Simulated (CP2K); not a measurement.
The O K edge of phenolate was computed by TDDFT (CP2K XAS_TDP, aug-cc-pVDZ, TDA) at these levels: PBE0, PBEh(45%) and PBEh(45%) + GW2X. The first three lines of O1 (bonded to C) with a strength over 0.0015, energy in eV and strength:

```
run           first          second           third
  1  531.64 (0.025)  534.62 (0.003)  534.63 (0.003)
  2  527.61 (0.025)  530.59 (0.003)  530.60 (0.003)
  3  519.20 (0.018)  521.30 (0.002)  521.62 (0.003)
```

Question: Which run is which?

Run 1: PBEh(45%) + GW2X (45 % exact exchange). Run 2: PBEh(45%) (45 % exact exchange). Run 3: PBE0 (25 % exact exchange). Self-interaction lifts the core level, so the uncorrected lines rise with the share of exact exchange. The GW2X run keeps the spacings of its parent: 2.98 eV between the first two lines in run 1, 2.98 eV in run 2. Its shift is +4.03 eV, since the Kohn–Sham level at this share of exchange lies that far above the quasiparticle level.

Wall times in the study that this comes from, which may hold more runs than are used here (CP2K, core-level spectrum, C6H5O, 12 atoms, charge -1, basis aug-cc-pVDZ), all on 2 threads of Arm Neoverse V1, shared host:

| level | runs | wall time |
| --- | --- | --- |
| PBEh(45%), all-electron | 2 | 27 to 82 s each |
| PBE0, all-electron | 1 | 84 s |

[Banner, clock and machine lines of the logs are left out without a mark of their own.]

[Logs are printed without paths, hosts, clocks, repeated set-up lines and the standing remarks that a program may print on its own settings, such as how far it seeks lower states.]

[Hosts, paths, dates, database ids (printed as entryN), source tags and the programs' standing remarks are cut or masked in the printed files.]
